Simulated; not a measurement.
Input file for the program: R-r2SCAN/def2-TZVPPD on C3H4 (SMILES C=C=C) with ghost functions, monomers drawn apart or pushed together. Files ending in .json are basis or fitting sets from the Basis Set Exchange.

Input for the program:
```yaml
crystal:
  periodic: [false, false, false]
  atoms:
    - {symbol: C, position_ang: [-1.11412152, 0.36941127, 6.97498482]}
    - {symbol: C, position_ang: [-0.36207883, -0.68685652, 7.06997147]}
    - {symbol: C, position_ang: [0.39292976, -1.74202858, 7.15025440]}
    - {symbol: H, position_ang: [-2.16902477, 0.29066312, 6.73920226]}
    - {symbol: H, position_ang: [-0.71026478, 1.36399830, 7.12437337]}
    - {symbol: H, position_ang: [0.53210644, -2.26682500, 8.08836801]}
    - {symbol: H, position_ang: [0.90823669, -2.12966131, 6.27875518]}
basis:
  gaussian:
    orbitals: def2-TZVPPD.json
    ghost_atoms:
      - {symbol: P, position_ang: [0.19085947, 0.82463469, 0.77256673]}
      - {symbol: H, position_ang: [0.84383942, 0.36110387, -0.40095444]}
      - {symbol: H, position_ang: [1.36085835, 0.73694980, 1.56700516]}
      - {symbol: H, position_ang: [-0.26349255, -0.46666634, 1.13829354]}
hamiltonian:
  xc: {name: r2SCAN}
scf: {lower_state_search: off}
```

Program output:

```
WARN dft: RAYON_NUM_THREADS=1 ignored (pool sized by the plan → 1); use --threads N
Functional definition: r2SCAN
these checks for a lower state are left out or cut short: stability, starts, cluster_reference, orbital_swaps, neighbouring_geometries, increment
integrals: 0.16 GiB planned
1225 factors; their error is unknown
mean field: 1.23 GiB planned
mean field evaluation 1: about -3165.9944 eV, gradient 5.6e1 eV
mean field evaluation 2: about -3164.0364 eV, gradient 6.0e1 eV
mean field evaluation 4: about -3173.4605 eV, gradient 6.6e0 eV
mean field evaluation 8: about -3173.5684 eV, gradient 5.4e-2 eV
mean field evaluation 16: about -3173.5424 eV, gradient 8.8e-5 eV
mean field -3173.54238108 eV, -116.6255314003 hartree, gradient 4.3e-6 eV, S^2 0.000000; 0 other end points of the search recorded, 0 dependent functions left out
reference -3173.54239226 eV, -116.6255318114 hartree; 11, 11 occupied and 267, 267 virtual orbitals, 1225 factors
Total energy: -3173.54239226 eV, -116.6255318114 hartree
Checks for a lower state left out: stability, starts, cluster_reference, orbital_swaps, neighbouring_geometries, increment
```

The calculation finished and met its thresholds.

Cost: roughly 4 core-seconds.
